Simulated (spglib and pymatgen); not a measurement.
Here is the system:

```yaml
crystal:
  lattice:
    - [4.09523, 0.00000, 0.00000]
    - [0.00000, 2.02024, 12.28451]
    - [0.00000, -2.02024, 12.28451]
  atoms:
    - { symbol: Tb, position: [0.50000, 0.09740, 0.09740] }
    - { symbol: Tb, position: [0.50000, 0.46660, 0.46660] }
    - { symbol: Tb, position: [0.00000, 0.78190, 0.78190] }
    - { symbol: Fe, position: [0.00000, 0.65520, 0.65520] }
    - { symbol: Fe, position: [0.00000, 0.90990, 0.90990] }
    - { symbol: Si, position: [0.00000, 0.37140, 0.37140] }
    - { symbol: Si, position: [0.00000, 0.56250, 0.56250] }
    - { symbol: Si, position: [0.50000, 0.87190, 0.87190] }
    - { symbol: Si, position: [0.00000, 0.00260, 0.00260] }
    - { symbol: Si, position: [0.00000, 0.19330, 0.19330] }
    - { symbol: Si, position: [0.50000, 0.29110, 0.29110] }
    - { symbol: Si, position: [0.50000, 0.69310, 0.69310] }
```

**Question.** Reduce this cell to its standard setting and name the space group.

**Answer.** Orthorhombic, point group mm2, Pearson symbol oS24; the primitive cell holds 12 atoms. Sites, in one of the equivalent choices of origin:

Space group Amm2 (No. 38); a = 4.0952 Å, b = 4.0405 Å, c = 24.5690 Å, α = 90.00°, β = 90.00°, γ = 90.00°

| atom | site | symmetry | x | y | z |
|---|---|---|---|---|---|
| Tb | 2b | mm2 | 0.5000 | 0.5000 | 0.4026 |
| Tb | 2b | mm2 | 0.5000 | 0.5000 | 0.0334 |
| Tb | 2a | mm2 | 0.0000 | 0.0000 | 0.2181 |
| Fe | 2a | mm2 | 0.0000 | 0.0000 | 0.3448 |
| Fe | 2a | mm2 | 0.0000 | 0.0000 | 0.0901 |
| Si | 2a | mm2 | 0.0000 | 0.0000 | 0.6286 |
| Si | 2a | mm2 | 0.0000 | 0.0000 | 0.4375 |
| Si | 2b | mm2 | 0.5000 | 0.5000 | 0.6281 |
| Si | 2a | mm2 | 0.0000 | 0.0000 | 0.9974 |
| Si | 2a | mm2 | 0.0000 | 0.0000 | 0.8067 |
| Si | 2b | mm2 | 0.5000 | 0.5000 | 0.2089 |
| Si | 2b | mm2 | 0.5000 | 0.5000 | 0.8069 |

The structure is the DFT-relaxed one (GGA, GGA+U or r2SCAN) of Materials Project entry mp-1208504. By spglib and pymatgen, symprec 0.01 Å.
